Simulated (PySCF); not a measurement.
Gas-phase reaction: 2 AlH₂Cl + C₄H₆ (butadiene) + 2 HCl = 2 Al(CH₃)Cl₂ + C₂H₆

Computed with PySCF and rigid-rotor harmonic-oscillator thermochemistry at 1 bar. † marks an energy on the PBE0/def2-TZVP geometry and frequencies; other levels use their own. MP2 and CCSD(T) freeze the core. 6-31G* has spherical d functions here. All species are closed-shell singlets. Methyl groups turn as free rotors in Al(CH₃)Cl₂. AlH₂Cl, Al(CH₃)Cl₂: computed as isolated molecules; such fragments, hydroxides, amides, oligomers or adducts are transient or little studied in the gas. MP2 isn't extrapolated to the basis-set limit; its ΔH°(298 K) is -645.3 kJ in def2-SVP and -656.1 kJ in def2-TZVPP. CCSD(T) isn't extrapolated to the basis-set limit; its ΔH°(298 K) is -609.1 kJ in def2-SVP and -623.5 kJ in def2-TZVPP. The harmonic model lacks anharmonicity and excited electronic states, which grow with temperature; levels with a mode under 35 cm⁻¹ are left out. Internal rotation in C₄H₆ (butadiene), C₂H₆ is treated as a harmonic vibration of one conformer, which makes the entropy rough.

```tsv
level	ΔE electronic, kJ	ΔH°(298 K), kJ	ΔS°(298 K), J/K	ΔG°(2000 K), kJ
CCSD(T)/def2-SVP†	-666	-609	-261	-68
CCSD(T)/def2-TZVPP†	-680	-624	-261	-83
HF/6-31G*	-691	-631	-263	-84
M06-2X/def2-TZVP†	-728	-671	-261	-130
MP2/def2-SVP†	-702	-645	-261	-104
PBE/def2-SVP	-693	-638	-260	-100
PBE0/def2-QZVP†	-706	-649	-261	-108
PBE0/def2-TZVP	-710	-653	-261	-113
r2SCAN/def2-TZVP†	-717	-661	-261	-120
LDA/def2-TZVP†	-737	-680	-261	-139
ωB97M-V/def2-TZVP†	-704	-648	-261	-107
```
ΔH° is lowest at LDA/def2-TZVP† and highest at CCSD(T)/def2-SVP†. No reference value is set beside these.
